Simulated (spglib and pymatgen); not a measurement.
```
CELL_PARAMETERS angstrom
     -2.67028     2.67028     8.51380
      2.67028    -2.67028     8.51380
      2.67028     2.67028    -8.51380
ATOMIC_POSITIONS crystal
  Rb 0.35996 0.35996 0.00000
  Rb 0.64004 0.64004 0.00000
  Mn 0.00000 0.00000 0.00000
  Br 0.15766 0.15766 0.00000
  Br 0.84234 0.84234 0.00000
  Br 0.50000 0.00000 0.50000
  Br 0.00000 0.50000 0.50000
```

Task: Give the reciprocal lattice vectors (with 2π) and the volume of the Brillouin zone.

Result: rows in 1/Å:
```
0.0000  1.1765  0.3690
1.1765  0.0000  0.3690
1.1765  1.1765  0.0000
```

Zone volume 1.022 Å⁻³.

Task: How many irreducible k-points remain of a Γ-centred 10×10×10 mesh, with time reversal?

Result: 102 of 1000.

Task: Give a standard band path and its points in this reciprocal basis.

Result: Several could match; the one computed here: the path of Hinuma et al. (seekpath, lattice type tI2): Γ–X, X–P, P–N, N–Γ, Γ–M, M–S, S_0–Γ, X–R, G–M.

```
point       k1      k2       k3
-----  -------  ------  -------
Γ       0.0000  0.0000   0.0000
X       0.0000  0.0000   0.5000
P       0.2500  0.2500   0.2500
N       0.0000  0.5000   0.0000
M       0.5000  0.5000  -0.5000
S       0.2746  0.7254  -0.2746
S_0    -0.2746  0.2746   0.2746
R      -0.0492  0.0492   0.5000
G       0.5000  0.5000  -0.0492
```

Coordinates from mp-27263 of the Materials Project (computed, not measured). By spglib and pymatgen, symprec 0.01 Å.
